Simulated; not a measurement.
# Ir(110) / 3 layers Ag(110) / Ir(110): resistance against film thickness, part 2 of 2

Aim: what a thin film of another metal adds to the resistance, first Ir(110) / 3 layers Ag(110) / Ir(110).

unnamed code; plane-wave DFT, PBE, PAW files; ballistic transport by layer matching (Landauer), zero bias.

So far. Step 4 (With 6 layers, k-mesh 14×10×1, film layers 6): The conductance of the junction is 5.3e14 S/m², 1.5 % over the 5.3e14 S/m² of the last finished run, within the error estimates, leads' steps apart, of 6.7 and 6.5 %. The estimate from the leads' steps, 17 %, is larger still.

### 5. With 8 layers, k-mesh 14×10×1, film layers 8

The stack now holds 8 film layers; the k-mesh follows the cell, and the energies span -0.27 to 0.27 eV.

System of this step: Ir(110) / 8 layers Ag(110) / Ir(110). The cell holds 20 atoms: 12 Ir and 8 Ag. Cell: a = 2.715 Å, b = 3.839 Å, c = 29.380 Å, α = 90.0°, β = 90.0°, γ = 90.0°. It derives from Ir and Ag. Regions: lead, 12 atoms (12 Ir); films, 8 atoms (8 Ag). The structure is stacked along c, and the current runs across the ab planes.

The input, input.yaml:

```yaml
crystal:
  lattice:
    - [2.7148657757, 0.0, 0.0]
    - [0.0, 3.8394, 0.0]
    - [0.0, 0.0, 29.3803245087]
  atoms:
    - { symbol: Ir, position: [0.0, 0.0, 0.0231010534] }
    - { symbol: Ir, position: [0.5, 0.5, 0.0693031601] }
    - { symbol: Ir, position: [0.0, 0.0, 0.1155052668] }
    - { symbol: Ir, position: [0.5, 0.5, 0.1617073735] }
    - { symbol: Ir, position: [0.0, 0.0, 0.2079094802] }
    - { symbol: Ir, position: [0.5, 0.5, 0.2541115869] }
    - { symbol: Ag, position: [0.0, 0.0, 0.3050610602] }
    - { symbol: Ag, position: [0.5, 0.5, 0.3607579001] }
    - { symbol: Ag, position: [0.0, 0.0, 0.4164547401] }
    - { symbol: Ag, position: [0.5, 0.5, 0.47215158] }
    - { symbol: Ag, position: [0.0, 0.0, 0.52784842] }
    - { symbol: Ag, position: [0.5, 0.5, 0.5835452599] }
    - { symbol: Ag, position: [0.0, 0.0, 0.6392420999] }
    - { symbol: Ag, position: [0.5, 0.5, 0.6949389398] }
    - { symbol: Ir, position: [0.0, 0.0, 0.7458884131] }
    - { symbol: Ir, position: [0.5, 0.5, 0.7920905198] }
    - { symbol: Ir, position: [0.0, 0.0, 0.8382926265] }
    - { symbol: Ir, position: [0.5, 0.5, 0.8844947332] }
    - { symbol: Ir, position: [0.0, 0.0, 0.9306968399] }
    - { symbol: Ir, position: [0.5, 0.5, 0.9768989466] }
kpoints:
  mp_grid: { grid: [14, 10, 1] }
hamiltonian:
  xc: pbe
scf:
  occupations: { method: fermi_dirac, width: 0.1 }
output:
  transmission:
    leads: [[0, 1]]
    kmesh: [26, 20]
    e_range: [-0.27, 0.27]
    de: 0.036
  write_potential: true
  write_density: true
  volumetric_format: npy
```

The run is started by

```console
$ dft run input.yaml --threads 4 --pin off --max-ram 8192MiB --backend cpu --events-out ev --progress --plain --runs-dir out
```

Run time: 4 min. Hardware: 4 threads of Intel Xeon Platinum 8488C (Sapphire Rapids), shared host; peak memory 2.9 GiB.

This step gave:

- free energy: -203946.3404 eV
- energy at zero smearing: -203946.1072 eV
- Fermi energy: 21.96 eV
- step of the lead's potential: 55 meV
- ballistic conductance of the lead: 2.04e15 S/m²
- estimated errors of the lead's conductance: 0, 4.4, 0.2 % (band edges, k-mesh, distance from neutral)
- lead conductance per cell: 2.746 G₀
- conductance of the junction: 5.06e14 S/m²
- junction conductance per cell: 0.6805 G₀
- estimated errors of the junction's conductance: 0.2, 0.1, 7.4, 31.4, 0.2 % (energy step, band edges, k-mesh, leads' steps, distance from neutral)
- area resistance that the stack adds (contact term taken off, spin by spin): 1.487 fΩ m²

Per spin. Transmission, zone mean against energy, zero at the Fermi level:

| energy (eV) | transmission, zone mean |
| --- | --- |
| -0.270 | 0.661 |
| -0.234 | 0.651 |
| -0.198 | 0.654 |
| -0.162 | 0.669 |
| -0.126 | 0.683 |
| -0.090 | 0.682 |
| -0.054 | 0.665 |
| -0.018 | 0.676 |
| 0.018 | 0.687 |
| 0.054 | 0.682 |
| 0.090 | 0.697 |
| 0.126 | 0.690 |
| 0.162 | 0.693 |
| 0.198 | 0.700 |
| 0.234 | 0.707 |
| 0.270 | 0.722 |

The conductance of the junction is 5.1e14 S/m², 5.4 % under the 5.3e14 S/m² of the last finished run, within the error estimates, leads' steps apart, of 6.5 and 7.4 %. The estimate from the leads' steps, 31 %, is larger still.

### 6. With 10 layers, k-mesh 14×10×1, film layers 10

The stack now holds 10 film layers; the k-mesh follows the cell, and the energies span -0.27 to 0.27 eV.

System of this step: Ir(110) / 10 layers Ag(110) / Ir(110). The cell holds 22 atoms: 12 Ir and 10 Ag. Cell: a = 2.715 Å, b = 3.839 Å, c = 32.653 Å, α = 90.0°, β = 90.0°, γ = 90.0°. It derives from Ir and Ag. Regions: lead, 12 atoms (12 Ir); films, 10 atoms (10 Ag). The structure is stacked along c, and the current runs across the ab planes.

The input, input.yaml:

```yaml
crystal:
  lattice:
    - [2.7148657757, 0.0, 0.0]
    - [0.0, 3.8394, 0.0]
    - [0.0, 0.0, 32.6531069724]
  atoms:
    - { symbol: Ir, position: [0.0, 0.0, 0.020785662] }
    - { symbol: Ir, position: [0.5, 0.5, 0.0623569859] }
    - { symbol: Ir, position: [0.0, 0.0, 0.1039283099] }
    - { symbol: Ir, position: [0.5, 0.5, 0.1454996338] }
    - { symbol: Ir, position: [0.0, 0.0, 0.1870709578] }
    - { symbol: Ir, position: [0.5, 0.5, 0.2286422817] }
    - { symbol: Ag, position: [0.0, 0.0, 0.2744851493] }
    - { symbol: Ag, position: [0.5, 0.5, 0.3245995606] }
    - { symbol: Ag, position: [0.0, 0.0, 0.3747139718] }
    - { symbol: Ag, position: [0.5, 0.5, 0.4248283831] }
    - { symbol: Ag, position: [0.0, 0.0, 0.4749427944] }
    - { symbol: Ag, position: [0.5, 0.5, 0.5250572056] }
    - { symbol: Ag, position: [0.0, 0.0, 0.5751716169] }
    - { symbol: Ag, position: [0.5, 0.5, 0.6252860282] }
    - { symbol: Ag, position: [0.0, 0.0, 0.6754004394] }
    - { symbol: Ag, position: [0.5, 0.5, 0.7255148507] }
    - { symbol: Ir, position: [0.0, 0.0, 0.7713577183] }
    - { symbol: Ir, position: [0.5, 0.5, 0.8129290422] }
    - { symbol: Ir, position: [0.0, 0.0, 0.8545003662] }
    - { symbol: Ir, position: [0.5, 0.5, 0.8960716901] }
    - { symbol: Ir, position: [0.0, 0.0, 0.9376430141] }
    - { symbol: Ir, position: [0.5, 0.5, 0.979214338] }
kpoints:
  mp_grid: { grid: [14, 10, 1] }
hamiltonian:
  xc: pbe
scf:
  occupations: { method: fermi_dirac, width: 0.1 }
output:
  transmission:
    leads: [[0, 1]]
    kmesh: [26, 20]
    e_range: [-0.27, 0.27]
    de: 0.036
  write_potential: true
  write_density: true
  volumetric_format: npy
```

Wall time 4.4 min (4 threads); peak memory 3.4 GiB; 16 min of CPU time.

Numbers from this step:

* free energy: -219127.2651 eV
* energy at zero smearing: -219127.0153 eV
* Fermi energy: 21.54 eV
* step of the lead's potential: 54 meV
* ballistic conductance of the lead: 2.05e15 S/m²
* estimated errors of the lead's conductance: 0, 4.4, 0.1 % (band edges, k-mesh, distance from neutral)
* lead conductance per cell: 2.753 G₀
* conductance of the junction: 5.30e14 S/m²
* junction conductance per cell: 0.7136 G₀
* estimated errors of the junction's conductance: 0, 0.4, 7.9, 23, 0 % (energy step, band edges, k-mesh, leads' steps, distance from neutral)
* area resistance that the stack adds (contact term taken off, spin by spin): 1.397 fΩ m²

Per spin. Transmission, zone mean against energy, zero at the Fermi level:

| energy (eV) | transmission, zone mean |
| --- | --- |
| -0.270 | 0.658 |
| -0.234 | 0.665 |
| -0.198 | 0.673 |
| -0.162 | 0.697 |
| -0.126 | 0.711 |
| -0.090 | 0.719 |
| -0.054 | 0.707 |
| -0.018 | 0.715 |
| 0.018 | 0.715 |
| 0.054 | 0.712 |
| 0.090 | 0.713 |
| 0.126 | 0.707 |
| 0.162 | 0.704 |
| 0.198 | 0.727 |
| 0.234 | 0.735 |
| 0.270 | 0.754 |

The conductance of the junction is 5.3e14 S/m², 4.9 % over the 5.1e14 S/m² of the last finished run, within the error estimates, leads' steps apart, of 7.4 and 7.9 %. The estimate from the leads' steps, 23 %, is larger still.

### 7. All levels side by side

Times are for 4 threads of Intel Xeon Platinum 8488C (Sapphire Rapids), shared host. Results by setting:

| no. | film layers | area resistance that the stack adds (contact term taken off, spin by spin) (fΩ m²) | conductance of the junction (S/m²) | time | memory (GiB) |
| --- | --- | --- | --- | --- | --- |
| 1 | 3 | 1.338 | 5.47e14 | 13 min | 3.3 |
| 2 | 5 | 1.409 | 5.27e14 | 6.1 min | 2.6 |
| 3 | 6 | 1.382 | 5.35e14 | 3.4 min | 2.4 |
| 4 | 8 | 1.487 | 5.06e14 | 4 min | 2.9 |
| 5 | 10 | 1.397 | 5.30e14 | 4.4 min | 3.4 |

### 8. With 5 layers

A repeat with a changed input, to see how far the result depends on it.

This step: plane-wave DFT, PBE, PAW files; ballistic transport by layer matching (Landauer), zero bias; changed: output.transmission.e_range = [-5, 2], output.transmission.de = 0.035.

System of this step: Ir(110) / 5 layers Ag(110) / Ir(110). The cell holds 17 atoms: 12 Ir and 5 Ag. Cell: a = 2.715 Å, b = 3.839 Å, c = 24.584 Å, α = 85.5°, β = 86.8°, γ = 90.0°. It derives from Ir and Ag. Regions: lead, 12 atoms (12 Ir); films, 5 atoms (5 Ag). The structure is stacked along c, and the current runs across the ab planes.

The input, input.yaml:

```yaml
crystal:
  lattice:
    - [2.7148657757, 0.0, 0.0]
    - [0.0, 3.8394, 0.0]
    - [1.3574328878, 1.9197, 24.4711508132]
  atoms:
    - { symbol: Ir, position: [0.9861323146, 0.9861323146, 0.0277353709] }
    - { symbol: Ir, position: [0.4583969437, 0.4583969437, 0.0832061127] }
    - { symbol: Ir, position: [0.9306615728, 0.9306615728, 0.1386768545] }
    - { symbol: Ir, position: [0.4029262019, 0.4029262019, 0.1941475962] }
    - { symbol: Ir, position: [0.875190831, 0.875190831, 0.249618338] }
    - { symbol: Ir, position: [0.3474554601, 0.3474554601, 0.3050890798] }
    - { symbol: Ag, position: [0.8168702197, 0.8168702197, 0.3662595605] }
    - { symbol: Ag, position: [0.2834351099, 0.2834351099, 0.4331297803] }
    - { symbol: Ag, position: [0.75, 0.75, 0.5] }
    - { symbol: Ag, position: [0.2165648901, 0.2165648901, 0.5668702197] }
    - { symbol: Ag, position: [0.6831297803, 0.6831297803, 0.6337404395] }
    - { symbol: Ir, position: [0.1525445399, 0.1525445399, 0.6949109202] }
    - { symbol: Ir, position: [0.624809169, 0.624809169, 0.750381662] }
    - { symbol: Ir, position: [0.0970737981, 0.0970737981, 0.8058524038] }
    - { symbol: Ir, position: [0.5693384272, 0.5693384272, 0.8613231455] }
    - { symbol: Ir, position: [0.0416030563, 0.0416030563, 0.9167938873] }
    - { symbol: Ir, position: [0.5138676854, 0.5138676854, 0.9722646291] }
kpoints:
  mp_grid: { grid: [14, 10, 1] }
hamiltonian:
  xc: pbe
scf:
  occupations: { method: fermi_dirac, width: 0.1 }
output:
  transmission: { leads: [[0, 1]], kmesh: [26, 20], e_range: [-5, 2], de: 0.035 }
  write_potential: true
  write_density: true
  volumetric_format: npy
```

The job ended after 25 min (4 threads; peak memory 2.6 GiB).

The run was cut off at the time limit after its SCF cycle had converged; no result of it is taken.

The program's message: “Error: SIGTERM received: cancelled by the caller after 7582 completed steps of the transmission, in an analysis behind the self-consistent cycle: that cycle's result was reported, and what else the de …”

### 9. What came out

| Item | Value |
| --- | --- |
| area resistance, 3 layers | 1.34 fΩ m² |
| area resistance, 5 layers | 1.41 fΩ m² |
| area resistance, 6 layers | 1.38 fΩ m² |
| area resistance, 8 layers | 1.49 fΩ m² |
| area resistance, 10 layers | 1.40 fΩ m² |

In words: The stack adds 1.3 fΩ m² with 3 layers and 1.4 fΩ m² with 10. From 5 layers on no step exceeds the two runs' error estimates together, as expected where only the two interfaces scatter; half the mean, 0.71 fΩ m², is a rough coherent figure for one interface. Atoms sit on ideal sites and aren't relaxed. Spin-orbit coupling is left out, which matters for Ir. A lead's potential steps by up to 55 meV from period to period, which the log calls too much, so longer leads could move the result. The program's estimate of the error from the leads' steps alone runs to 31 %. Ag(110) is compressed by 6.0 % in plane to fit Ir(110), at its own atomic volume.

[Logs are printed without paths, hosts, clocks, repeated set-up lines and the standing remarks that a program may print on its own settings, such as how far it seeks lower states.]

[Hosts, paths, dates, database ids (printed as entryN), source tags and the programs' standing remarks are cut or masked in the printed files.]
